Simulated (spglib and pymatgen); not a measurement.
Simulated powder pattern, Co Kα, λ = 1.79026 Å (kinematic, ideal powder, no thermal factors, no anomalous dispersion; the 14 strongest lines at most, above 1 %, up to 2θ = 90°):

| 2θ (°) | I/Imax (%) |
|---|---|
| 17.29 | 46 |
| 25.67 | 30 |
| 29.84 | 29 |
| 34.00 | 100 |
| 34.98 | 30 |
| 35.81 | 29 |
| 35.89 | 99 |
| 36.24 | 36 |
| 36.98 | 42 |
| 39.42 | 43 |
| 42.95 | 42 |
| 45.43 | 70 |
| 50.62 | 46 |
| 70.35 | 35 |

Task: Pick the candidate that matches the pattern.
A. Li2GeF6, P4₂/mnm (No. 136), a = b = 4.5379 Å, c = 8.7233 Å, α = β = γ = 90.00°
B. Li2GeN2, P2₁/c (No. 14), a = 5.6054 Å, b = 6.6841 Å, c = 5.5493 Å, α = γ = 90.00°, β = 92.34°
C. SrCuGe, P-6m2 (No. 187), a = b = 4.1541 Å, c = 4.6702 Å, α = β = 90.00°, γ = 120.00°
D. Sr2LiGe3, Pnnm (No. 58), a = 11.1824 Å, b = 11.9132 Å, c = 4.6361 Å, α = β = γ = 90.00°

Result: D, Sr2LiGe3, Pnnm (No. 58), a = 11.1824 Å, b = 11.9132 Å, c = 4.6361 Å, α = β = γ = 90.00°

Other candidates: Li2GeF6, DFT-relaxed, Materials Project mp-7791; Li2GeN2, DFT-relaxed, Materials Project mp-1029776; SrCuGe, DFT-relaxed, Materials Project mp-1218273.

Coordinates from mp-1191694 of the Materials Project (computed, not measured). By spglib and pymatgen, symprec 0.01 Å.
